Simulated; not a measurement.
# How a charged-defect run scales with threads: V_Cs in CsLaS2 (R-3m)

Question: how much does the number of threads change the (0/−1) level of V_Cs in CsLaS2 (R-3m), and what does each choice cost? Model: a cell of 36 host atoms with 1 Cs taken out.

Method: plane-wave PAW DFT; relaxations with PBEsol, then single points with PBEsol, on supercells at fixed charge in a uniform background.

Report form: the programs' logs are mostly left out.

In doubt: a hybrid run on one k-point (in some of the runs), which bears on gaps, levels and energies; the hybrid run may have settled on a false gap or state (in some of the runs), so the values of those runs are not to be relied on.

## 1. The structure

The cell holds 35 atoms: 8 Cs, 9 La and 18 S. Its edges and angles: a = 12.855 Å, b = 12.855 Å, c = 8.303 Å, α = 75.0°, β = 75.0°, γ = 60.0°. It derives from CsLaS2 (space group R-3m). Nearest the centre at fractional (0.667, 0.667, 0.000): S35 at 3.50 Å, S19 at 3.50 Å, S32 at 3.50 Å, S24 at 3.50 Å, S23 at 3.50 Å, S31 at 3.50 Å, Cs25 at 4.28 Å, Cs29 at 4.28 Å. The cell carries charge −1.

Structure file:

```xyz
35
Lattice="-6.4275 11.1327 0.0000 -12.8549 0.0000 0.0000 -2.1425 1.2370 7.9263" Properties=species:S:1:pos:R:3 pbc="T T T"
Cs    0.0000    0.0000    0.0000
La   -4.2850    2.4739    3.9632
S    -6.4275    3.7109    5.4569
S    -2.1425    1.2370    2.4694
Cs   -4.2850    0.0000    0.0000
La   -8.5699    2.4739    3.9632
S   -10.7124    3.7109    5.4569
S    -6.4275    1.2370    2.4694
Cs   -8.5699    0.0000    0.0000
La  -12.8549    2.4739    3.9632
S   -14.9974    3.7109    5.4569
S   -10.7124    1.2370    2.4694
Cs   -2.1425    3.7109    0.0000
La   -6.4275    6.1848    3.9632
S    -8.5699    7.4218    5.4569
S    -4.2850    4.9479    2.4694
Cs   -6.4275    3.7109    0.0000
La  -10.7124    6.1848    3.9632
S   -12.8549    7.4218    5.4569
S    -8.5699    4.9479    2.4694
Cs  -10.7124    3.7109    0.0000
La  -14.9974    6.1848    3.9632
S   -17.1399    7.4218    5.4569
S   -12.8549    4.9479    2.4694
Cs   -4.2850    7.4218    0.0000
La   -8.5699    9.8957    3.9632
S   -10.7124   11.1327    5.4569
S    -6.4275    8.6587    2.4694
Cs   -8.5699    7.4218    0.0000
La  -12.8549    9.8957    3.9632
S   -14.9974   11.1327    5.4569
S   -10.7124    8.6587    2.4694
La  -17.1399    9.8957    3.9632
S   -19.2824   11.1327    5.4569
S   -14.9974    8.6587    2.4694
```

The host's dielectric constants go in as inputs: (5.24, 5.24, 4.40) for the electrons alone, (14.97, 14.97, 9.81) with the ions, computed on the host (DFPT, PBEsol).

The cell's shortest repeat is 8.3 Å.

## 2. Relaxing both charge states, PBEsol

The study needs fixed structures, so each charge is relaxed once, at the zone centre alone, from small random displacements that break the symmetry of the site.

qm1.relax/input.yaml reads:

```yaml
crystal:
  lattice:
    - [-2.1424849, 3.7108927, 0.0]
    - [-4.2849698, 0.0, 0.0]
    - [-2.1424849, 1.23696423, 7.92633689]
  atoms:
    - { symbol: Cs, position: [0.0, 0.0, 0.0] }
    - { symbol: La, position: [0.5, 0.5, 0.5] }
    - { symbol: S, position: [0.770516, 0.770516, 0.688451] }
    - { symbol: S, position: [0.229484, 0.229484, 0.311549] }
  supercell: [3, 3, 1]
  defects: [{ vacancy: 32 }]
total_charge: -1
basis:
  ecutwfc: 420
  xc_grid: 2
hamiltonian:
  xc: pbesol
kpoints:
  mp_grid: { grid: [1, 1, 1] }
scf:
  occupations: { method: fixed }
  max_iter: 100
output:
  forces: true
  charged_corrections:
    epsilon: [5.24, 5.24, 4.4]
    static_epsilon: [14.97, 14.97, 9.81]
    defect_position: [0.666667, 0.666667, 0.0]
relax:
  f_tol: 0.02
  max_steps: 60
  random_displacement: { amplitude: 0.05, seed: 8296 }
checkpoint:
  write: "../qm1.relax.run"
  compress: false
  write_wavefunctions: true
  write_every: 100000
```

Started as:

```console
dft run input.yaml --threads 8 --pin off --max-ram 26378MiB --backend cpu --events-out ev --progress --plain --runs-dir out
```

Run time: 13 s. Hardware: 8 threads of Arm Neoverse V1, shared host; peak memory 1.2 GiB.

The steps of the relaxation:

| step | energy less that of the first step (eV) | largest force component (eV/Å) |
| --- | --- | --- |
| 1 | 0.0000 | 0.6482 |
| 2 | -0.1229 | 0.6835 |
| 3 | -0.3348 | 0.0333 |
| 4 | -0.3348 | 0.0332 |
| 5 | -0.3366 | 0.0108 |

The atoms that moved most (Å, from the sites as typed, ahead of the random displacement, the mean shift of all atoms taken out):

| atom | dx | dy | dz | length |
| --- | --- | --- | --- | --- |
| Cs5 | -0.061 | -0.105 | 0.000 | 0.121 |
| Cs9 | 0.067 | -0.100 | 0.007 | 0.120 |
| Cs13 | 0.059 | 0.104 | 0.001 | 0.120 |
| Cs21 | -0.066 | 0.099 | -0.008 | 0.119 |
| Cs29 | -0.118 | 0.008 | -0.007 | 0.119 |
| Cs25 | 0.118 | -0.007 | 0.008 | 0.118 |
| S31 | 0.003 | 0.051 | -0.052 | 0.073 |
| S32 | 0.042 | 0.028 | 0.052 | 0.073 |

The relaxed structure:

```xyz
35
Lattice="-6.4275 11.1327 0.0000 -12.8549 0.0000 0.0000 -2.1425 1.2370 7.9263" Properties=species:S:1:pos:R:3 pbc="T T T"
Cs   -0.0138    0.0033    0.0201
La   -4.2908    2.4737    3.9662
S    -6.4373    3.7126    5.4597
S    -2.1450    1.2355    2.4720
Cs   -4.3511   -0.1046    0.0024
La   -8.5798    2.4749    3.9431
S   -10.7102    3.7141    5.4723
S    -6.4171    1.2393    2.4609
Cs   -8.5085   -0.0994    0.0094
La  -12.8561    2.4734    3.9863
S   -15.0192    3.7084    5.4715
S   -10.7256    1.2353    2.4558
Cs   -2.0886    3.8151    0.0028
La   -6.4357    6.1887    3.9435
S    -8.5739    7.4135    5.4720
S    -4.2852    4.9333    2.4602
Cs   -6.4258    3.7062   -0.0168
La  -10.7290    6.1922    3.9290
S   -12.8338    7.4055    5.4056
S    -8.5706    4.9460    2.4343
Cs  -10.7837    3.8104   -0.0054
La  -14.9929    6.2027    3.9662
S   -17.1875    7.3934    5.4083
S   -12.8641    4.8971    2.5231
Cs   -4.1726    7.4145    0.0099
La   -8.5724    9.8921    3.9871
S   -10.7238   11.1468    5.4716
S    -6.4334    8.6678    2.4576
Cs   -8.6940    7.4295   -0.0053
La  -12.8709    9.8774    3.9664
S   -15.0000   11.1839    5.4073
S   -10.6757    8.6870    2.5233
La  -17.1337    9.8897    4.0002
S   -19.2921   11.1355    5.4950
S   -15.0299    8.6744    2.5253
```

Neighbours of the ideal centre at the end:

| atom | distance (Å) |
| --- | --- |
| S19 | 3.551 |
| S35 | 3.560 |
| S32 | 3.566 |
| S31 | 3.567 |
| S23 | 3.569 |
| S24 | 3.569 |
| Cs29 | 4.161 |
| Cs5 | 4.161 |
| Cs21 | 4.163 |
| Cs13 | 4.168 |
| Cs9 | 4.168 |
| Cs25 | 4.173 |

| charge | moment set (μB) | steps | largest displacement (Å) | time |
| --- | --- | --- | --- | --- |
| −1 | 0 | 5 | 0.12 | 13 s |
| 0 | 1 | 4 | 0.12 | 48 s |

The relaxation ends 9.6 meV an atom lower than the displaced start, with a largest force component of 0.011 eV/Å.

## 3. First setting: PBEsol, 8 threads

The same single points are run from scratch on fewer and fewer threads. The energies must agree; the times show what the extra cores buy. The single points sample one point at (¼, ¼, ¼).

qm1.t16/input.yaml reads:

```yaml
crystal:
  checkpoint: "../qm1.relax.run"
  host: checkpoint
total_charge: -1
basis:
  ecutwfc: 420
  xc_grid: 2
hamiltonian:
  xc: pbesol
kpoints:
  mp_grid: { grid: [1, 1, 1], shift: [0.25, 0.25, 0.25] }
scf:
  occupations: { method: fixed }
  max_iter: 100
output:
  forces: true
  charged_corrections:
    epsilon: [5.24, 5.24, 4.4]
    static_epsilon: [14.97, 14.97, 9.81]
    defect_position: [0.666667, 0.666667, 0.0]
  eigenvalues: true
checkpoint:
  write: "../qm1.t16.run"
  compress: false
  write_wavefunctions: false
  write_every: 100000
```

Run time: 9.5 s. Hardware: 8 threads; peak memory 1.6 GiB.

Both charges and the host at this setting go to place-levels, which corrects for the image charge and aligns the potentials.

levels.t16.yaml reads:

```yaml
host:
  run: host.t16.run
states: [qm1.t16.run, q0_M1.t16.run]
geometry_from:
  qm1.t16.run: qm1.relax.run
  q0_M1.t16.run: q0_M1.relax.run
  host.t16.run: host.relax.run
chemical_potentials:
  Cs:
    energy: -5585.796162
    dataset: <sha256 of the dataset>
```

Started as:

```console
dft place-levels levels.t16.yaml -- --threads 8 --pin off --max-ram 26378MiB
```

It took 0.13 s on 8 threads.

At this setting the gap is 2.353 eV and (0/−1) lies 0.109 eV above the valence top.

## 4. The other settings

Within each functional only the threads change; the hybrid runs also sample the zone centre. One input of each further setting:

qm1.t8/input.yaml, as its differences from qm1.t16/input.yaml of step 3:

```diff
@@ -22,3 +22,3 @@
 checkpoint:
-  write: "../qm1.t16.run"
+  write: "../qm1.t8.run"
   compress: false
```

Started as:

```console
dft run input.yaml --threads 8 --pin off --max-ram 26378MiB --backend cpu --events-out ev --progress --plain --runs-dir out
```

qm1.t4/input.yaml, as its differences from qm1.t8/input.yaml of step 4:

```diff
@@ -22,3 +22,3 @@
 checkpoint:
-  write: "../qm1.t8.run"
+  write: "../qm1.t4.run"
   compress: false
```

Started as:

```console
dft run input.yaml --threads 4 --pin off --max-ram 26378MiB --backend cpu --events-out ev --progress --plain --runs-dir out
```

qm1.t2/input.yaml, as its differences from qm1.t4/input.yaml of step 4:

```diff
@@ -22,3 +22,3 @@
 checkpoint:
-  write: "../qm1.t4.run"
+  write: "../qm1.t2.run"
   compress: false
```

Started as:

```console
dft run input.yaml --threads 2 --pin off --max-ram 26378MiB --backend cpu --events-out ev --progress --plain --runs-dir out
```

qm1.t1/input.yaml, as its differences from qm1.t2/input.yaml of step 4:

```diff
@@ -22,3 +22,3 @@
 checkpoint:
-  write: "../qm1.t2.run"
+  write: "../qm1.t1.run"
   compress: false
```

Started as:

```console
dft run input.yaml --threads 1 --pin off --max-ram 26378MiB --backend cpu --events-out ev --progress --plain --runs-dir out
```

qm1.ht16/input.yaml, as its differences from qm1.t1/input.yaml of step 4:

```diff
@@ -8,5 +8,5 @@
 hamiltonian:
-  xc: pbesol
+  xc: pbe0
 kpoints:
-  mp_grid: { grid: [1, 1, 1], shift: [0.25, 0.25, 0.25] }
+  mp_grid: { grid: [1, 1, 1] }
 scf:
@@ -22,3 +22,3 @@
 checkpoint:
-  write: "../qm1.t1.run"
+  write: "../qm1.ht16.run"
   compress: false
```

Started as:

```console
dft run input.yaml --threads 8 --pin off --max-ram 26378MiB --backend cpu --events-out ev --progress --plain --runs-dir out
```

PBE0, 8 threads: a run is in doubt, so its level is left out.

qm1.ht8/input.yaml, as its differences from qm1.ht16/input.yaml of step 4:

```diff
@@ -22,3 +22,3 @@
 checkpoint:
-  write: "../qm1.ht16.run"
+  write: "../qm1.ht8.run"
   compress: false
```

PBE0, 8 threads: a run is in doubt, so its level is left out.

qm1.ht4/input.yaml, as its differences from qm1.ht8/input.yaml of step 4:

```diff
@@ -22,3 +22,3 @@
 checkpoint:
-  write: "../qm1.ht8.run"
+  write: "../qm1.ht4.run"
   compress: false
```

Started as:

```console
dft run input.yaml --threads 4 --pin off --max-ram 26378MiB --backend cpu --events-out ev --progress --plain --runs-dir out
```

PBE0, 4 threads: a run is in doubt, so its level is left out.

## 5. Result against cost

Both charge states together, on Arm Neoverse V1, shared host:

| functional | threads | wall time | speed-up over the fewest threads | CPU time | energy difference of the charges, less that of the functional's first row (meV) |
| --- | --- | --- | --- | --- | --- |
| PBEsol | 8 | 34 s | 6.72 | 4.3 min | 0.00 |
| PBEsol | 4 | 61 s | 3.76 | 4 min | 0.00 |
| PBEsol | 2 | 2 min | 1.95 | 3.9 min | 0.00 |
| PBEsol | 1 | 3.8 min | 1.00 | 3.8 min | 0.00 |

## 6. Summary of results

| Quantity | Value |
| --- | --- |
| speed-up from 1 to 8 threads (PBEsol) | 6.7 |

In words: With PBEsol, going from 1 to 8 threads cuts the time from 3.8 min to 34 s, a parallel efficiency of 84 %. The energy difference of the two charges, and with it the level, doesn't change within 0.01 meV. The host was shared, so the times are rough. What this leaves open: one k-point off the zone centre stands for the whole zone; the images are only 8.3 Å apart; PBEsol makes the gap too small and tends to spread out bound carriers; spin–orbit coupling, which can matter with heavy atoms, is left out; force components of up to 0.11 eV/Å remain in a run at the final settings.

[Logs are printed without paths, hosts, clocks, repeated set-up lines and the standing remarks that a program may print on its own settings, such as how far it seeks lower states.]

[Hosts, paths, dates, database ids (printed as entryN), source tags and the programs' standing remarks are cut or masked in the printed files.]

[Where a table of states has a column of steps, it counts the stored structures, which are thinned; the runs took as many ionic steps or more.]

[For some hosts the program warned that the k-mesh of the response run may be too coarse for force constants and the static dielectric constant; such warnings are not shown here.]
